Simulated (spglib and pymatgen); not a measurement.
Total pair distribution g(r) of the ideal crystal, all pairs weighted alike, broadened by a Gaussian of σ = 0.08 Å:

(r (Å), g(r)): (1.5, 0.00); (1.6, 0.05); (1.7, 0.74); (1.8, 2.13); (1.9, 1.29); (2.0, 0.17); (2.1, 0.00); (2.2, 0.00); (2.3, 0.00); (2.4, 0.00); (2.5, 0.01); (2.6, 0.15); (2.7, 0.83); (2.8, 1.55); (2.9, 2.15); (3.0, 2.38); (3.1, 2.65); (3.2, 1.44); (3.3, 0.27); (3.4, 0.37); (3.5, 0.65); (3.6, 0.86); (3.7, 1.67); (3.8, 1.67); (3.9, 1.35); (4.0, 0.86); (4.1, 0.52); (4.2, 0.44); (4.3, 1.13); (4.4, 1.77); (4.5, 1.61); (4.6, 0.87); (4.7, 1.01); (4.8, 1.01); (4.9, 0.63); (5.0, 0.56); (5.1, 0.48); (5.2, 0.38); (5.3, 0.33); (5.4, 0.30); (5.5, 0.60); (5.6, 1.02); (5.7, 1.86); (5.8, 1.87); (5.9, 1.43); (6.0, 1.48)

Question: Pick the candidate that matches the pair distribution.
A) Ba2GdReO6, Fm-3m (No. 225), a = b = c = 8.5176 Å, α = β = γ = 90.00°
B) Ba2NaReO6, Fm-3m (No. 225), a = b = c = 8.4213 Å, α = β = γ = 90.00°
C) Ba2TmReO6, Fm-3m (No. 225), a = b = c = 8.4117 Å, α = β = γ = 90.00°
D) Ba6Re2N6O, R-3, hexagonal axes (No. 148), a = b = 8.1858 Å, c = 17.6631 Å, α = β = 90.00°, γ = 120.00°

Answer: D, Ba6Re2N6O, R-3, hexagonal axes (No. 148), a = b = 8.1858 Å, c = 17.6631 Å, α = β = 90.00°, γ = 120.00°

Other candidates: Ba2NaReO6, DFT-relaxed, Materials Project mp-6798; Ba2GdReO6, DFT-relaxed, Materials Project mp-1207285; Ba2TmReO6, DFT-relaxed, Materials Project mp-13934.

Structure: Materials Project mp-1104571, relaxed with DFT. Analysis: spglib and pymatgen, 0.01 Å.
